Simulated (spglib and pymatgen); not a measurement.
Space group P2₁/c (No. 14); a = 6.798 Å, b = 6.862 Å, c = 6.674 Å, α = γ = 90.00°, β = 108.78°

```json
[
 {"atom": "Tm", "site": "4e", "symmetry": "1", "x": "0.1916", "y": "0.8295", "z": "0.0622"},
 {"atom": "Si", "site": "4e", "symmetry": "1", "x": "0.0889", "y": "0.0435", "z": "0.3668"},
 {"atom": "Si", "site": "4e", "symmetry": "1", "x": "0.4961", "y": "0.1310", "z": "0.1277"},
 {"atom": "Mo", "site": "2d", "symmetry": "-1", "x": "0.5000", "y": "0.0000", "z": "0.5000"},
 {"atom": "Mo", "site": "4e", "symmetry": "1", "x": "0.2483", "y": "0.3371", "z": "0.2483"}
]
```

Question: Expand the sites to the full conventional cell.

Answer: 18 atoms, in fractional coordinates:

```csv
atom,x,y,z
Tm,0.1916,0.6705,0.5622
Tm,0.1916,0.8295,0.0622
Tm,0.8084,0.1705,0.9378
Tm,0.8084,0.3295,0.4378
Si,0.0889,0.0435,0.3668
Si,0.0889,0.4565,0.8668
Si,0.9111,0.5435,0.1332
Si,0.9111,0.9565,0.6332
Si,0.4961,0.1310,0.1277
Si,0.4961,0.3690,0.6277
Si,0.5039,0.6310,0.3723
Si,0.5039,0.8690,0.8723
Mo,0.5000,0.0000,0.5000
Mo,0.5000,0.5000,0.0000
Mo,0.2483,0.1629,0.7483
Mo,0.2483,0.3371,0.2483
Mo,0.7517,0.6629,0.7517
Mo,0.7517,0.8371,0.2517
```

Structure: Materials Project mp-1188982, relaxed with DFT. Worked out with spglib and pymatgen to 0.01 Å.
